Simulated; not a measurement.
# Input and output of a self-consistent single point for MnS (I4_1md, 4 atoms in the cell) (unnamed code)

Level of theory: LDA (PW92), default PAW files made with PBE (plane waves; the unnamed code).

Input:

Input for the unnamed code:
```yaml
crystal:
  lattice:
    - [-1.69715200, 1.69715200, 5.74572200]
    - [1.69715200, -1.69715200, 5.74572200]
    - [1.69715200, 1.69715200, -5.74572200]
  atoms:
    - { symbol: Mn, position: [0.75000000, 0.75000000, 0.00000000], spin: 4.0 }
    - { symbol: Mn, position: [0.50000000, 0.00000000, 0.50000000], spin: 4.0 }
    - { symbol: S, position: [0.16600000, 0.16600000, 0.00000000] }
    - { symbol: S, position: [0.91600000, 0.41600000, 0.50000000] }
kpoints:
  mp_grid: { grid: [11, 11, 11] }
hamiltonian:
  xc: lda
  pseudopotentials: { kind: paw }
magnetization:
  spin_polarized: true
scf:
  occupations: { method: cold, width: 0.01 Ry }
output:
  forces: true
  eigenvalues: true
  stress: true
```

Output (repeated stretches shortened):

```
WARN basis.ecutwfc = 420 eV, the default
WARN dft: RAYON_NUM_THREADS=1 ignored (pool sized by the plan → 1); use --threads N
basis.fft_grid_basis auto: the FFT boxes are laid along the combinations [[1, 0, 1], [0, 1, 1], [0, 0, 1]] of the cell's own vectors, 3.394, 3.394 and 6.227 Å …
Pseudopotentials: kind: paw
Pseudopotential: Mn, paw, valence charge 15
Pseudopotential: S, paw, valence charge 6
Crystal: 4 atoms, lattice volume = 66.198 Å³
Basis set: ecut = 420 eV, 1291 PW (Γ), FFT grids on a1+a3, a2+a3, a3
Bands: 30, of which v1, the nominal top of the filled ones, is band 21 counted from 1 (20 counted from 0)
Symmetry: 8 space group operations
Space group: I41md (ITA 109), of the structure as read, at distance tolerance 4.0e-5 Å
Magnetic group: BNS 109.239 (UNI 899), of the structure as read, at distance tolerance 4.0e-5 Å
k-points: 126 of 1331 (time reversal used)
PAW frozen core: Mn, regenerated for the run's functional, and the local potential with it
PAW frozen core: S, regenerated for the run's functional, and the local potential with it
Initial density: superposition of atomic densities (chi_scale 0.1, normalization cell, long waves kept (reshape's long-wave potential 0.00 eV rms))
Starting moments: Σ|m| = 8 μB on 2 of 4 sites
Initial wavefunctions: pseudopotential atomic-orbital guess
Eigensolver: davidson
Functional: x = slater, c = lda
SCF iter   1: F=—  HF=-9420.857739 eV  |F-HF|=—  |Δ(HF+E_count)|=         —  Δρ=5.61e-2 (↑5.61e-2 ↓3.50e-2)  dr2=5.83e0  dr2_m=9.51e-2  M=7.559 μB ∫|m|=7.699 μB  β_m=0.30  ethr=3.10e-3  ⟨swp⟩=4.4  Hψ=27279  notcnv=0
Mixer restart at iter 1: flushing history
all-band conjugate gradients solve this SCF's bands
preconditioner: auto → Kerker (q_TF=auto, 2.529 Å⁻¹)
spin=Collinear: Kerker preconditioning applied to the charge; magnetization (m = ρ↑ − ρ↓) channel mixes plain (no charge-response kernel on spin).
SCF iter   2: F=—  HF=-9421.525058 eV  |F-HF|=—  |Δ(HF+E_count)|=   6.67e-1  Δρ=2.06e-2 (↑2.06e-2 ↓2.03e-2)  dr2=1.52e0  dr2_m=7.70e-3  M=7.502 μB ∫|m|=7.607 μB  β_m=0.40  ethr=3.10e-3  ⟨swp⟩=3.0  Hψ=15601  notcnv=0  defer=460
   [... lines left out ...]
SCF iter   9: F=—  HF=-9421.875828 eV  |F-HF|=—  |Δ(HF+E_count)|=   1.45e-6  S|Δr|=    0.00e0  Δρ=2.37e-4 (↑2.37e-4 ↓7.01e-5)  dr2=2.18e-5  dr2_m=1.15e-5  M=7.597 μB ∫|m|=7.641 μB  β_m=0.96  ethr=9.19e-8  ⟨swp⟩=2.0  Hψ=11966  notcnv=0  defer=408
SCF iter  10: F=—  HF=-9421.875839 eV  |F-HF|=—  |Δ(HF+E_count)|=   1.11e-5  S|Δr|=    0.00e0  Δρ=2.03e-4 (↑1.55e-4 ↓2.03e-4)  dr2=7.48e-5  dr2_m=9.17e-7  M=7.600 μB ∫|m|=7.643 μB  β_m=0.77  ethr=5.19e-8  ⟨swp⟩=2.0  Hψ=12402  notcnv=0  defer=408
SCF iter  11: F=—  HF=-9421.875826 eV  |F-HF|=—  |Δ(HF+E_count)|=   1.32e-5  S|Δr|=    0.00e0  Δρ=5.30e-5 (↑5.30e-5 ↓1.75e-5)  dr2=2.16e-6  dr2_m=2.55e-7  M=7.599 μB ∫|m|=7.643 μB  β_m=0.79  ethr=5.19e-8  ⟨swp⟩=2.0  Hψ=12044  notcnv=0  defer=408
SCF iter  12: F=-9421.875825 eV  HF=-9421.875825 eV  |F-HF|=5.67e-8  |Δ(HF+E_count)|=   2.99e-7  S|Δr|=    0.00e0  Δρ=1.19e-5 (↑1.19e-5 ↓4.74e-6)  dr2=7.83e-8  dr2_m=2.00e-8  M=7.600 μB ∫|m|=7.643 μB  ethr=2.38e-10  ⟨swp⟩=6.2  Hψ=34826  notcnv=0
SCF 1 converged in 12 iterations: F = -9421.875825 eV  dr2 = 7.83e-8
WARN: an SCF from antiferromagnetic starting moments (-4.00, 4.00, 0.00, 0.00 Bohr magnetons, atom by atom) was not made, by what the run has read of turns of …
Stability not checked (fill_not_monotonic)
SCF converged after 12 iterations
Magnetization: 7.5998 μB (24.7999 up, 17.2001 down)
Absolute magnetization: 7.6433 μB (∫|ρ↑−ρ↓|, with the PAW one-centre terms)
Spin contamination: 0.1708 ħ² per cell (⟨S²⟩ above its minimum at these occupations)
Per-site moments (μB) at R_I (Å): [(3.555445972800677, 1.0532236767136958), (3.5554459728006766, 1.0532236767136958), (0.016663977510695843, 1.0532236767136958), (0.01666397751069645, 1.0532236767136958)]
Free energy (F): -9421.875825 eV
Harris-Foulkes:  -9421.875825 eV  (|F-HF|=5.67e-8)
Internal energy: -9421.875989 eV  (E = F + TS)
E sigma→0 (E₀):  -9421.875880 eV
Entropy (-TS):   0.000164 eV (0.041 meV/atom)
Fermi energy:    10.588161 eV
--- Per-component energies (eV) ---
  E_band       = -560.638205
  E_kinetic    = 815.106834
  E_local      = -4813.793315  (includes V_loc(G=0)·N_el)
  E_nonlocal   = 566.192561
  E_hartree    = 1977.538976
  E_xc         = -412.778572
  E_vxc        = -458.889297  (∫ρ·V_xc dr)
  E_paw        = -3632.554589  (= ΣΔE_a)
  E_vpaw       = -624.310764  (= ΣTr[D̂ρ^β])
  E_aug_tail   = -0.000017  (compensation charges beyond the density's cutoff)
  E_ewald      = -3922.662168
   [... lines left out ...]
--- Stress (GPa, compression-positive) ---
      -16.895108       0.000000       0.000000
        0.000000     -16.895108       0.000000
        0.000000       0.000000     -11.610637
  P = ⅓ Tr σ = -15.1336 GPa (-151.336 kbar)
  The stress holds the Pulay correction. Without it, at fixed plane waves, as pw.x and ABINIT print it: P = -15.1623 GPa
--- Band table (eV; the first three rows and the last of 252) ---
  k-point 0 ↑: bands = ["-69.7602", "-69.7584", "-38.9394", "-38.9394", "-38.8596", "-38.8367", "-38.8042", "-38.8042", "-4.1515", "-2.5464", "3.7102", "6.9130", "6.9130", "6.9237", "7.5096", "7.5096", "7.5520", "7.6542", "8.3503", "8.5299", [...]
  k-point 1 ↑: bands = ["-69.7601", "-69.7584", "-38.9404", "-38.9404", "-38.8589", "-38.8370", "-38.8051", "-38.8051", "-4.0171", "-2.4793", "3.8503", "6.4147", "6.7758", "6.9863", "7.0723", "7.3086", "7.7764", "7.8145", "8.2831", "8.4628", [...]
  k-point 2 ↑: bands = ["-69.7597", "-69.7582", "-38.9431", "-38.9430", "-38.8570", "-38.8380", "-38.8074", "-38.8074", "-3.6426", "-2.3060", "4.2411", "5.6559", "6.2139", "6.4275", "6.5174", "7.3888", "7.9677", "7.9803", "8.3043", "8.3144", [...]
  k-point 125 ↓: bands = ["-65.9664", "-65.9664", "-35.2603", "-35.2588", "-35.1697", "-35.1692", "-35.0928", "-35.0914", "-3.2690", "-3.2618", "6.1676", "6.2305", "7.4992", "7.8975", "8.0419", "8.3598", "9.8393", "10.1556", "11.4469", "11.6680", [...]
```

The run converged in 12 iterations.

The starting cell was generated: these elements placed on a structure prototype, without a prior relaxation; it need not be a known phase or ordering of this composition. Its lattice was rescaled by a random factor within 2.5 % of one. The magnetic order is the one reached from the typed start; others were not searched systematically. The program warned that, by what it read of turns of the moments, another magnetic order lies lower. With a pressure of about -15 GPa the cell is away from its equilibrium volume at this level. The unnamed code's pressure includes its estimate of the finite-basis (Pulay) stress.

Cost on one core of a shared machine: roughly 60 s.
